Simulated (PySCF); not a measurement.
C₄H₇BO, SMILES C1C(=CB1O)C.

Coordinates come from a PBE0-D3(BJ)/def2-SVP optimisation. The structure was generated by enumeration, and PubChem lists no compound with its InChIKey, so it may never have been made. The values are those of a single conformer.

Vertical ionisation energy (IE) and electron affinity (EA) in eV. Rows of orbital energies are one-electron estimates. Where ΔSCF, EOM or ADC give a negative EA the extra electron is unbound and the value depends on the basis.

```tsv
level	IE	EA
−ε(HOMO), −ε(LUMO), ωB97X/def2-TZVP (PySCF)	9.57	-1.81
−ε(HOMO), −ε(LUMO), PBE/def2-TZVP (PySCF)	___	___
```

### Question
Fill in the missing entries. (The exact figures need the calculation; the answer reports its results.)

### Answer

- −ε(HOMO), −ε(LUMO), PBE/def2-TZVP (PySCF), IE: 6.19
- −ε(HOMO), −ε(LUMO), PBE/def2-TZVP (PySCF), EA: 1.41
